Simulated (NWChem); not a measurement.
```
                      SMILES   formula  geometry optimised at
-  -------------------------  --------  ---------------------
A  [NH]=[W]([Cl])(=[NH])[OH]  WN2H3OCl          PBE0/def2-SVP
B    [F][Zr]([Cl])([Cl])[Cl]    ZrCl3F          PBE0/def2-SVP
C     [SiH3][C@@H](F)[SiH2]F  CH6F2Si2          PBE0/def2-SVP
D               O[Si@H](F)Cl  SiH2OClF          PBE0/def2-SVP
```

Question: Rank by dipole moment, lowest first, as NWChem gives it at PW91/def2-SVP; def2 core potentials past Kr. Flexible species stand in one conformer each, which need not be the lowest.

Answer: B (0.03 D), D (1.21 D), C (1.81 D), A (3.45 D)
